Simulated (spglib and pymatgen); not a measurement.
**LiTbSe2 in R-3m**

```cif
data_Li3Se6Tb3
_chemical_formula_sum 'Li3 Tb3 Se6'
_space_group_name_H-M_alt 'R-3m :H'
_space_group_IT_number 166
_space_group_name_Hall '-R 3 2"'
_cell_length_a 4.07135
_cell_length_b 4.07135
_cell_length_c 19.40522
_cell_angle_alpha 90.000
_cell_angle_beta 90.000
_cell_angle_gamma 120.000
loop_
_atom_site_label
_atom_site_type_symbol
_atom_site_symmetry_multiplicity
_atom_site_Wyckoff_symbol
_atom_site_fract_x
_atom_site_fract_y
_atom_site_fract_z
_atom_site_occupancy
Li1 Li 3 b 0.00000 0.00000 0.50000 1
Tb1 Tb 3 a 0.00000 0.00000 0.00000 1
Se1 Se 6 c 0.00000 0.00000 0.24891 1
```

How many optical modes are there at Γ, of which symmetry, and which show in IR and Raman spectra?

Point group -3m, 4 atoms in the primitive cell, 12 modes. Γ = A1g + Eg + 3A2u + 3Eu. Acoustic: A2u + Eu. IR active: 2A2u + 2Eu. Raman active: A1g + Eg. Silent: none. (Labels as in phonopy's character tables, standard setting.)

Which tensor components does the point group allow?


```
Property                                                                                               Value
------------------------  ----------------------------------------------------------------------------------
Point group                                                                                              -3m
Centre of inversion                                                                                      yes
Chiral (Sohncke) group                                                                                    no
Spontaneous polarisation                                                                           forbidden
Dielectric tensor                                                      2 independent; non-zero ε11, ε22, ε33
Piezoelectric tensor                                                                                all zero
Elastic tensor            6 independent; non-zero C11, C12, C13, C14, C22, C23, C24, C33, C44, C55, C56, C66
```

(Cartesian frame: a along x, b in the xy plane; Voigt indices.)

The structure is the DFT-relaxed one (GGA, GGA+U or r2SCAN) of Materials Project entry mp-15793. Analysis: spglib and pymatgen, 0.01 Å.
